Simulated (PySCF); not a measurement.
CH4GeO2. Atoms are numbered in the order given.

```xyz
8

O      2.3817     0.2443    -0.3556
C      1.4422    -0.4653    -0.0993
Ge    -0.4145     0.3024     0.0591
O     -1.6163    -1.0161     0.2390
H      1.5772    -1.5721     0.0703
H     -0.5187     1.1175     1.3582
H     -0.7049     1.1644    -1.1904
H     -1.8677    -1.4222    -0.6005
```
Charge 0, spin multiplicity 1.

Geometry optimised at B3LYP-D3(BJ)/def2-SVP. The structure was generated by enumeration, and PubChem lists no compound with its InChIKey, so it may never have been made. The values are those of a single conformer.

The numbers are results of B3LYP-D3(BJ)/def2-SVP run with PySCF, not measurements.

Frequencies are harmonic and unscaled.

| mode | ν (cm⁻¹) | IR (km/mol) | Raman (Å⁴/amu) | depolarisation | moving atoms (share of kinetic energy) |
|---|---|---|---|---|---|
| 1 | 53 | 11.3 | 3.4 | 0.75 | O 45 %, H 28 %, C 23 % |
| 2 | 122 | 17.1 | 0.7 | 0.75 | O 68 %, Ge 21 % |
| 3 | 185 | 102.5 | 2.4 | 0.75 | H 92 % |
| 4 | 308 | 2.5 | 11.8 | 0.38 | O 62 %, C 20 %, Ge 12 % |
| 5 | 404 | 22.2 | 8.3 | 0.75 | H 88 % |
| 6 | 600 | 1.6 | 12.3 | 0.13 | C 61 %, H 22 %, Ge 13 % |
| 7 | 649 | 18.0 | 17.9 | 0.75 | H 96 % |
| 8 | 693 | 121.9 | 7.6 | 0.18 | O 78 %, Ge 20 % |
| 9 | 786 | 134.1 | 20.6 | 0.69 | H 88 % |
| 10 | 844 | 62.3 | 19.1 | 0.70 | H 98 % |
| 11 | 870 | 14.9 | 4.2 | 0.75 | H 61 %, C 35 % |
| 12 | 908 | 83.8 | 4.4 | 0.73 | H 90 %, O 8 % |
| 13 | 1360 | 27.7 | 6.7 | 0.30 | H 82 %, C 11 % |
| 14 | 1802 | 148.9 | 22.5 | 0.48 | C 57 %, O 42 % |
| 15 | 2111 | 112.5 | 186.3 | 0.15 | H 99 % |
| 16 | 2155 | 100.2 | 149.8 | 0.30 | H 99 % |
| 17 | 2806 | 162.6 | 263.0 | 0.36 | H 92 % |
| 18 | 3847 | 69.4 | 92.2 | 0.28 | H 94 % |
